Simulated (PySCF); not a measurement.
Isomers of H6O2Si3. Gas-phase values, no solvent. One relaxed conformer stands for each flexible species; it need not be the lowest. Strings in code marks are SMILES.

A: `O=[Si](O)[SiH2][SiH3]` (Si–Si–O–H torsion -178°, O–Si–Si–Si torsion -108°)
B: `O[Si@@]1([SiH3])O[SiH2]1` (H–O–Si–Si torsion 178°)
C: `O[SiH](O)[SiH]=[SiH2]`
D: `[SiH2]1[SiH2]O[Si@H]1O` (H–O–Si–Si torsion 179°)
E: `O[SiH2][Si@@H]1O[SiH2]1` (H–O–Si–Si torsion 178°, O–Si–Si–Si torsion -139°)
F: `O=[SiH]O[SiH2][SiH3]` (O–Si–O–Si torsion 0°, Si–O–Si–Si torsion 0°)

Problem. Rank these by HOMO (lowest first), as PBE-D3(BJ)/def2-TZVP // B3LYP-D3(BJ)/def2-TZVP (PySCF 2.14.0) gives it.

Solution. F (-6.90 eV), A (-6.49 eV), D (-6.28 eV), E (-5.77 eV), B (-5.55 eV), C (-5.25 eV)
